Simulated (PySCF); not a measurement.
Gas-phase reaction: 2 CH2Cl + C3H6 (cyclic) = 2 C2H3Cl + CH4

Method: PySCF energies plus ideal-gas RRHO corrections (1 bar). † marks an energy on the PBE0/def2-TZVP geometry and frequencies. CCSD(T) freezes the core. Open shells (unrestricted): CH2Cl (multiplicity 2); the rest are closed-shell singlets. B3LYP is the form with VWN-RPA correlation. CH2Cl: computed as isolated molecules; such fragments, hydroxides, amides, oligomers or adducts are transient or little studied in the gas. CCSD(T) isn't extrapolated to the basis-set limit; its ΔH°(298 K) is -305.5 kJ in def2-SVP and -308.6 kJ in def2-TZVPP. The harmonic model lacks anharmonicity and excited electronic states, which grow with temperature; levels with a mode under 35 cm⁻¹ are left out.

ΔH° and ΔS° at 298 K: B3LYP/def2-TZVP† -303 kJ, -17 J/K; CCSD(T)/def2-TZVPP† -309 kJ, -17 J/K; HF/def2-TZVP† -215 kJ, -17 J/K; PBE0/def2-SVP† -267 kJ, -17 J/K.

**Question.** With the heat capacities included, give log10 K (1 bar) at 500, 800, 1000, 1400, 1600 K from B3LYP/def2-TZVP†, CCSD(T)/def2-TZVPP†, HF/def2-TZVP†, PBE0/def2-SVP†.

**Answer.** 
| T (K) | B3LYP/def2-TZVP† | CCSD(T)/def2-TZVPP† | HF/def2-TZVP† | PBE0/def2-SVP† |
|---|---|---|---|---|
| 500 | 30.7 | 31.3 | 21.5 | 27.0 |
| 800 | 18.8 | 19.2 | 13.1 | 16.5 |
| 1000 | 14.8 | 15.1 | 10.2 | 13.0 |
| 1400 | 10.2 | 10.4 | 6.9 | 8.9 |
| 1600 | 8.8 | 9.0 | 5.9 | 7.6 |
